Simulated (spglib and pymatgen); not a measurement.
**Zr$_{3}$Cd structure problem**

Space group I4/mmm (No. 139); a = b = 4.3826 Å, c = 9.2287 Å, α = β = γ = 90.00°

| atom | site | symmetry | x | y | z |
|---|---|---|---|---|---|
| Zr | 4d | -4m2 | 0.0000 | 0.5000 | 0.2500 |
| Zr | 2b | 4/mmm | 0.0000 | 0.0000 | 0.5000 |
| Cd | 2a | 4/mmm | 0.0000 | 0.0000 | 0.0000 |

Task: List the strongest reflections for Cu Kα1 radiation (λ = 1.54056 Å).

Result: Simulated powder pattern, Cu Kα1, λ = 1.54056 Å (kinematic, ideal powder, no thermal factors, no anomalous dispersion; the 30 strongest lines at most, above 1 %, up to 2θ = 90°):

```json
[
 {"2θ (°)": "34.84", "d (Å)": "2.573", "I/Imax (%)": "100", "hkl": "(112)"},
 {"2θ (°)": "39.01", "d (Å)": "2.307", "I/Imax (%)": "18", "hkl": "(004)"},
 {"2θ (°)": "41.16", "d (Å)": "2.191", "I/Imax (%)": "31", "hkl": "(200)"},
 {"2θ (°)": "58.00", "d (Å)": "1.589", "I/Imax (%)": "22", "hkl": "(204)"},
 {"2θ (°)": "59.62", "d (Å)": "1.549", "I/Imax (%)": "10", "hkl": "(220)"},
 {"2θ (°)": "67.99", "d (Å)": "1.378", "I/Imax (%)": "14", "hkl": "(116)"},
 {"2θ (°)": "70.95", "d (Å)": "1.327", "I/Imax (%)": "24", "hkl": "(312)"},
 {"2θ (°)": "73.57", "d (Å)": "1.286", "I/Imax (%)": "11", "hkl": "(224)"},
 {"2θ (°)": "83.78", "d (Å)": "1.154", "I/Imax (%)": "2.0", "hkl": "(008)"},
 {"2θ (°)": "89.34", "d (Å)": "1.096", "I/Imax (%)": "3.4", "hkl": "(400)"}
]
```

Structure: Materials Project mp-1188030, relaxed with DFT. (spglib and pymatgen; tolerance 0.01 Å.)
